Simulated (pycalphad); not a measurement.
Source of the numbers: pycalphad with the COST 507 light-alloy database (1999); pressure 1 atm. These are 1990s assessments: newer ones move some temperatures and phases. Diffusion is slow at the low end, where real alloys seldom reach equilibrium.

## Cu-0.32Cr (at.%): equilibrium cooling sequence

| T (°C) | phases above | phases below |
|---|---|---|
| 1082.9 | liquid | fcc + liquid |
| 1081.1 | fcc + liquid | fcc |
| 945.9 | fcc | bcc + fcc |

Changes were sought between steps of 75 K, so a narrower field can be missed.
